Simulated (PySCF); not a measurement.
Gas-phase reaction: 4 GeO + 2 NO2 ⇌ 4 GeO2 + N2

Method: PySCF energies (xtb for GFN2) plus ideal-gas RRHO corrections (1 bar). † marks an energy on the PBE0/def2-TZVP geometry and frequencies; other levels use their own. MP2 freezes the core. Open shells (unrestricted): NO2 (multiplicity 2); the rest are closed-shell singlets. GFN2 has no spin-polarisation term. Ge: all electrons, no relativistic terms. GeO2: computed as isolated molecules; such fragments, hydroxides, amides, oligomers or adducts are transient or little studied in the gas. MP2 isn't extrapolated to the basis-set limit; its ΔH°(298 K) is -224.8 kJ in def2-SVP and -380.9 kJ in def2-TZVPP. The harmonic model lacks anharmonicity and excited electronic states, which grow with temperature; levels with a mode under 35 cm⁻¹ are left out.

```
level               ΔE electronic, kJ  ΔH°(298 K), kJ  ΔS°(298 K), J/K  ΔG°(1000 K), kJ
------------------  -----------------  --------------  ---------------  ---------------
GFN2-xTB                          -16             -18             -189              157
MP2/def2-TZVPP†                  -382            -381             -205             -189
PBE/def2-SVP                      -59             -59             -199              126
PBE0/def2-QZVP†                  -186            -185             -205                7
PBE0/def2-TZVP                   -187            -186             -205                6
LDA/def2-TZVP†                   -186            -185             -205                7
ωB97M-V/def2-TZVP†               -207            -206             -205              -14
```
ΔH° is lowest at MP2/def2-TZVPP† and highest at GFN2-xTB. No reference value is set beside these.
